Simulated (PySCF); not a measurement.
A structure optimised at PBE-D3(BJ)/def2-SVP, used in a PySCF frequency run:

```xyz
9

Cl     2.0294     0.4533     0.0000
Si     0.2903    -0.6590     0.0000
O     -0.7545    -0.2116     1.2649
C     -1.8339     0.4366     0.6761
C     -1.8339     0.4366    -0.6761
O     -0.7545    -0.2116    -1.2649
H      0.6547    -2.0979     0.0000
H     -2.5691     0.8821     1.3574
H     -2.5691     0.8821    -1.3574
```

Question: Write its SMILES, formula and point group.

Answer: Cl[SiH]1OC=CO1, C2H3ClO2Si, Cs

Question: What are its rotational constants (standard atomic weights)?

Answer: 5.2012, 1.7298, 1.5465 GHz
